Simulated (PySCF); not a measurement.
Gas-phase reaction: 2 HPO3 + H2 ⇌ 2 PO2 + 2 H2O

Computed with PySCF and rigid-rotor harmonic-oscillator thermochemistry at 1 bar. † marks an energy on the PBE0/def2-TZVP geometry and frequencies. MP2 and CCSD(T) freeze the core. Open shells (unrestricted): PO2 (multiplicity 2); the rest are closed-shell singlets. B3LYP is the form with VWN-RPA correlation. HPO3: computed as isolated molecules; such fragments, hydroxides, amides, oligomers or adducts are transient or little studied in the gas. MP2 isn't extrapolated to the basis-set limit; its ΔH°(298 K) is 295.1 kJ in def2-SVP and 353.6 kJ in def2-TZVPP. CCSD(T) isn't extrapolated to the basis-set limit; its ΔH°(298 K) is 273.2 kJ in def2-SVP and 335.4 kJ in def2-TZVPP. The harmonic model lacks anharmonicity and excited electronic states, which grow with temperature; levels with a mode under 35 cm⁻¹ are left out. Internal rotation in HPO3 is treated as a harmonic vibration of one conformer, which makes the entropy rough.

```json
[
 {"level": "B3LYP/def2-TZVP†", "ΔE electronic, kJ": "315", "ΔH°(298 K), kJ": "320", "ΔS°(298 K), J/K": "197", "ΔG°(600 K), kJ": "202"},
 {"level": "BLYP/def2-TZVP†", "ΔE electronic, kJ": "277", "ΔH°(298 K), kJ": "281", "ΔS°(298 K), J/K": "197", "ΔG°(600 K), kJ": "164"},
 {"level": "CCSD(T)/def2-SVP†", "ΔE electronic, kJ": "269", "ΔH°(298 K), kJ": "273", "ΔS°(298 K), J/K": "197", "ΔG°(600 K), kJ": "156"},
 {"level": "M06-2X/def2-TZVP†", "ΔE electronic, kJ": "372", "ΔH°(298 K), kJ": "377", "ΔS°(298 K), J/K": "197", "ΔG°(600 K), kJ": "259"},
 {"level": "MP2/def2-SVP†", "ΔE electronic, kJ": "291", "ΔH°(298 K), kJ": "295", "ΔS°(298 K), J/K": "197", "ΔG°(600 K), kJ": "178"},
 {"level": "ωB97X-V/def2-TZVP†", "ΔE electronic, kJ": "365", "ΔH°(298 K), kJ": "369", "ΔS°(298 K), J/K": "197", "ΔG°(600 K), kJ": "252"}
]
```
ΔH° is lowest at CCSD(T)/def2-SVP† and highest at M06-2X/def2-TZVP†. No reference value is set beside these.
